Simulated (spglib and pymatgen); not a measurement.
```cif
data_NNi3Zn
_chemical_formula_sum 'Zn1 Ni3 N1'
_space_group_name_H-M_alt 'Pm-3m'
_space_group_IT_number 221
_space_group_name_Hall '-P 4 2 3'
_cell_length_a 3.72701
_cell_length_b 3.72701
_cell_length_c 3.72701
_cell_angle_alpha 90.000
_cell_angle_beta 90.000
_cell_angle_gamma 90.000
loop_
_atom_site_label
_atom_site_type_symbol
_atom_site_symmetry_multiplicity
_atom_site_Wyckoff_symbol
_atom_site_fract_x
_atom_site_fract_y
_atom_site_fract_z
_atom_site_occupancy
Zn1 Zn 1 a 0.00000 0.00000 0.00000 1
Ni1 Ni 3 c 0.00000 0.50000 0.50000 1
N1 N 1 b 0.50000 0.50000 0.50000 1
```

Decompose the zone-centre vibrations into irreducible representations and say which are IR or Raman active.

Point group m-3m, 5 atoms in the primitive cell, 15 modes. Γ = 4T1u + T2u. Acoustic: T1u. IR active: 3T1u. Raman active: none. Silent: T2u. (Labels as in phonopy's character tables, standard setting.)

Coordinates from mp-1069270 of the Materials Project (computed, not measured). (spglib and pymatgen; tolerance 0.01 Å.)
